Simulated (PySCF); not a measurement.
Gas-phase reaction: 2 N2 + 2 SiH4 → 2 H2SiNH + N2H2

Energies from PySCF (xtb for GFN2), thermal terms from the rigid-rotor harmonic-oscillator model, ideal gas at 1 bar. † marks an energy on the PBE0/def2-TZVP geometry and frequencies; other levels use their own. MP2 and CCSD(T) freeze the core. All species are closed-shell singlets. H2SiNH: computed as isolated molecules; such fragments, hydroxides, amides, oligomers or adducts are transient or little studied in the gas. MP2 isn't extrapolated to the basis-set limit. CCSD(T) isn't extrapolated to the basis-set limit. Warning, large T1 diagnostic: H2SiNH (CCSD(T)/def2-SVP†).

| level | ΔH°(298 K), kJ |
|---|---|
| CCSD(T)/def2-SVP† | (withheld) |
| GFN2-xTB | -74 |
| HF/def2-TZVP† | (withheld) |
| M06-2X/def2-TZVP† | 477 |
| MP2/def2-SVP† | (withheld) |
| PBE0/def2-QZVP† | 429 |
| PBE0/def2-TZVP | 445 |
| r2SCAN/def2-TZVP† | 440 |
| ωB97M-V/def2-TZVP† | 474 |
| ωB97X-V/def2-TZVP† | (withheld) |

### Question
What belongs in the gaps?

### Answer

- CCSD(T)/def2-SVP†, ΔH°(298 K), kJ: 561
- HF/def2-TZVP†, ΔH°(298 K), kJ: 629
- MP2/def2-SVP†, ΔH°(298 K), kJ: 568
- ωB97X-V/def2-TZVP†, ΔH°(298 K), kJ: 494
